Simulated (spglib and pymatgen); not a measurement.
Space group Pnma (No. 62); a = 7.720 Å, b = 9.840 Å, c = 12.395 Å, α = 90.00°, β = 90.00°, γ = 90.00°

```json
[
 {"atom": "K", "site": "4c", "symmetry": ".m.", "x": "0.1553", "y": "0.2500", "z": "0.6003"},
 {"atom": "K", "site": "8d", "symmetry": "1", "x": "0.1557", "y": "0.0552", "z": "0.3058"},
 {"atom": "Li", "site": "4a", "symmetry": "-1", "x": "0.0000", "y": "0.0000", "z": "0.0000"},
 {"atom": "Ge", "site": "4c", "symmetry": ".m.", "x": "0.1360", "y": "0.2500", "z": "0.8941"},
 {"atom": "Ge", "site": "8d", "symmetry": "1", "x": "0.2909", "y": "0.1230", "z": "0.0488"},
 {"atom": "Ge", "site": "4c", "symmetry": ".m.", "x": "0.0051", "y": "0.2500", "z": "0.0867"}
]
```

Do the factor-group analysis of the Γ-point phonons.

Point group mmm, 32 atoms in the primitive cell, 96 modes. Γ = 12Ag + 9B1g + 12B2g + 9B3g + 12Au + 15B1u + 12B2u + 15B3u. Acoustic: B1u + B2u + B3u. IR active: 14B1u + 11B2u + 14B3u. Raman active: 12Ag + 9B1g + 12B2g + 9B3g. Silent: 12Au. (Labels as in phonopy's character tables, standard setting.)

Coordinates from mp-1211905 of the Materials Project (computed, not measured). Analysis: spglib and pymatgen, 0.01 Å.
